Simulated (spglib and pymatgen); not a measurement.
## K₂AgSbBr₆ in Fm-3m

Space group Fm-3m (No. 225); a = b = c = 11.2574 Å, α = β = γ = 90.00°

| atom | site | symmetry | x | y | z |
|---|---|---|---|---|---|
| K | 8c | -43m | 0.2500 | 0.2500 | 0.2500 |
| Ag | 4b | m-3m | 0.5000 | 0.5000 | 0.5000 |
| Sb | 4a | m-3m | 0.0000 | 0.0000 | 0.0000 |
| Br | 24e | 4m.m | 0.0000 | 0.0000 | 0.2496 |

**Question.** Generate every atomic position in the conventional cell.

**Answer.** 40 atoms, in fractional coordinates:

| atom | x | y | z |
|---|---|---|---|
| K | 0.2500 | 0.2500 | 0.2500 |
| K | 0.2500 | 0.2500 | 0.7500 |
| K | 0.2500 | 0.7500 | 0.2500 |
| K | 0.2500 | 0.7500 | 0.7500 |
| K | 0.7500 | 0.2500 | 0.2500 |
| K | 0.7500 | 0.2500 | 0.7500 |
| K | 0.7500 | 0.7500 | 0.2500 |
| K | 0.7500 | 0.7500 | 0.7500 |
| Ag | 0.0000 | 0.0000 | 0.5000 |
| Ag | 0.0000 | 0.5000 | 0.0000 |
| Ag | 0.5000 | 0.0000 | 0.0000 |
| Ag | 0.5000 | 0.5000 | 0.5000 |
| Sb | 0.0000 | 0.0000 | 0.0000 |
| Sb | 0.0000 | 0.5000 | 0.5000 |
| Sb | 0.5000 | 0.0000 | 0.5000 |
| Sb | 0.5000 | 0.5000 | 0.0000 |
| Br | 0.0000 | 0.0000 | 0.2496 |
| Br | 0.0000 | 0.0000 | 0.7504 |
| Br | 0.0000 | 0.2496 | 0.0000 |
| Br | 0.0000 | 0.2504 | 0.5000 |
| Br | 0.0000 | 0.5000 | 0.2504 |
| Br | 0.0000 | 0.5000 | 0.7496 |
| Br | 0.0000 | 0.7496 | 0.5000 |
| Br | 0.0000 | 0.7504 | 0.0000 |
| Br | 0.2496 | 0.0000 | 0.0000 |
| Br | 0.2496 | 0.5000 | 0.5000 |
| Br | 0.2504 | 0.0000 | 0.5000 |
| Br | 0.2504 | 0.5000 | 0.0000 |
| Br | 0.5000 | 0.0000 | 0.2504 |
| Br | 0.5000 | 0.0000 | 0.7496 |
| Br | 0.5000 | 0.2496 | 0.5000 |
| Br | 0.5000 | 0.2504 | 0.0000 |
| Br | 0.5000 | 0.5000 | 0.2496 |
| Br | 0.5000 | 0.5000 | 0.7504 |
| Br | 0.5000 | 0.7496 | 0.0000 |
| Br | 0.5000 | 0.7504 | 0.5000 |
| Br | 0.7496 | 0.0000 | 0.5000 |
| Br | 0.7496 | 0.5000 | 0.0000 |
| Br | 0.7504 | 0.0000 | 0.0000 |
| Br | 0.7504 | 0.5000 | 0.5000 |

The structure is the DFT-relaxed one (GGA, GGA+U or r2SCAN) of Materials Project entry mp-1110912. Analysis: spglib and pymatgen, 0.01 Å.
